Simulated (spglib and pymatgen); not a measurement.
```
CELL_PARAMETERS angstrom
      3.35048     0.00000     0.00000
     -1.67524     2.90160     0.00000
      0.00000     0.00000    15.32848
ATOMIC_POSITIONS crystal
  Sc 0.66667 0.33333 0.58007
  Sc 0.33333 0.66667 0.41993
  Sc 0.33333 0.66667 0.08007
  Sc 0.66667 0.33333 0.91993
  In 0.66667 0.33333 0.25000
  In 0.33333 0.66667 0.75000
  C  0.00000 0.00000 0.50000
  C  0.00000 0.00000 0.00000
```

Question: Compute the reciprocal basis b1, b2, b3 (a_i·b_j = 2π δ_ij).

Answer: rows in 1/Å:
```
1.8753  1.0827  0.0000
0.0000  2.1654  0.0000
0.0000  0.0000  0.4099
```

Zone volume 1.665 Å⁻³.

Question: How many irreducible k-points remain of a Γ-centred 12×12×4 mesh, with time reversal?

Answer: 57 of 576.

Coordinates from mp-20175 of the Materials Project (computed, not measured). (spglib and pymatgen; tolerance 0.01 Å.)
